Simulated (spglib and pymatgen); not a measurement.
Space group P3m1 (No. 156); a = 3.8806 Å, b = 3.8806 Å, c = 12.7325 Å, α = 90.00°, β = 90.00°, γ = 120.00°

```tsv
atom	site	symmetry	x	y	z
Mn	1a	3m.	0.0000	0.0000	0.2480
Zn	1a	3m.	0.0000	0.0000	0.7495
Zn	1b	3m.	0.3333	0.6667	0.9970
Zn	1b	3m.	0.3333	0.6667	0.5025
S	1a	3m.	0.0000	0.0000	0.0588
S	1a	3m.	0.0000	0.0000	0.5635
S	1b	3m.	0.3333	0.6667	0.3174
S	1b	3m.	0.3333	0.6667	0.8112
```

### Question
Decompose the zone-centre vibrations into irreducible representations and say which are IR or Raman active.

### Answer
Point group 3m, 8 atoms in the primitive cell, 24 modes. Γ = 8A1 + 8E. Acoustic: A1 + E. IR active: 7A1 + 7E. Raman active: 7A1 + 7E. Silent: none. (Labels as in phonopy's character tables, standard setting.)

The structure is the DFT-relaxed one (GGA, GGA+U or r2SCAN) of Materials Project entry mp-1221534. Analysis: spglib and pymatgen, 0.01 Å.
